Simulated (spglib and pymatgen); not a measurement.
## Te₂WCl₆ structure problem

Space group P2₁/c (No. 14); a = 6.979 Å, b = 13.315 Å, c = 13.034 Å, α = 90.00°, β = 95.48°, γ = 90.00°

```json
[
 {"atom": "Te", "site": "4e", "symmetry": "1", "x": "0.1611", "y": "0.0463", "z": "0.1212"},
 {"atom": "Te", "site": "4e", "symmetry": "1", "x": "0.1434", "y": "0.8744", "z": "0.0031"},
 {"atom": "W", "site": "4e", "symmetry": "1", "x": "0.3572", "y": "0.3656", "z": "0.1692"},
 {"atom": "Cl", "site": "4e", "symmetry": "1", "x": "0.5324", "y": "0.2209", "z": "0.2170"},
 {"atom": "Cl", "site": "4e", "symmetry": "1", "x": "0.6359", "y": "0.4467", "z": "0.1335"},
 {"atom": "Cl", "site": "4e", "symmetry": "1", "x": "0.0781", "y": "0.2758", "z": "0.2092"},
 {"atom": "Cl", "site": "4e", "symmetry": "1", "x": "0.4119", "y": "0.4203", "z": "0.3433"},
 {"atom": "Cl", "site": "4e", "symmetry": "1", "x": "0.3046", "y": "0.3104", "z": "0.0014"},
 {"atom": "Cl", "site": "4e", "symmetry": "1", "x": "0.1723", "y": "0.5065", "z": "0.1339"}
]
```

Primitive lattice vectors (Å):
```
 6.9794   0.0000   0.0000
 0.0000  13.3152   0.0000
-1.2436   0.0000  12.9743
```

Question: Compute the reciprocal basis b1, b2, b3 (a_i·b_j = 2π δ_ij).

Answer: rows in 1/Å:
```
0.9002  0.0000  0.0863
0.0000  0.4719  0.0000
0.0000  0.0000  0.4843
```

Zone volume 0.2057 Å⁻³.

Question: How many irreducible k-points remain of a Γ-centred 5×3×3 mesh, with time reversal?

Answer: 16 of 45.

Coordinates from mp-662513 of the Materials Project (computed, not measured). By spglib and pymatgen, symprec 0.01 Å.
